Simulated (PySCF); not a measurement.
Excitations are Tamm–Dancoff values on a coarser integration grid. The basis has no diffuse functions, so Rydberg states are missing or too high.

Cartesian coordinates (Å):
```xyz
6

O     -0.9732     1.1049     0.6251
C     -0.2213     0.3469     0.0838
O     -0.6019    -0.6456    -0.7498
S      1.5391     0.4165     0.3008
H     -1.5707    -0.6048    -0.8055
H      1.8279    -0.6181    -0.5054
```
Charge 0, spin multiplicity 1.

What is the computed LUMO, HOMO–LUMO gap, total energy, brightest of the four lowest singlets (TDA), dipole moment, T1 excitation (TDA), S1 excitation (TDA) and HOMO (PySCF 2.14.0 with PBE-D3(BJ)/def2-TZVP // B3LYP-D3(BJ)/def2-TZVP)?


```
Item                                               Result
-------------------------------------------  ------------
LUMO                                             -1.18 eV
HOMO–LUMO gap                                     5.64 eV
total energy                                 -587.6969 Ha
brightest of the four lowest singlets (TDA)       6.57 eV
dipole moment                                   0.481 e·Å
T1 excitation (TDA)                               5.27 eV
S1 excitation (TDA)                               6.02 eV
HOMO                                             -6.82 eV
```
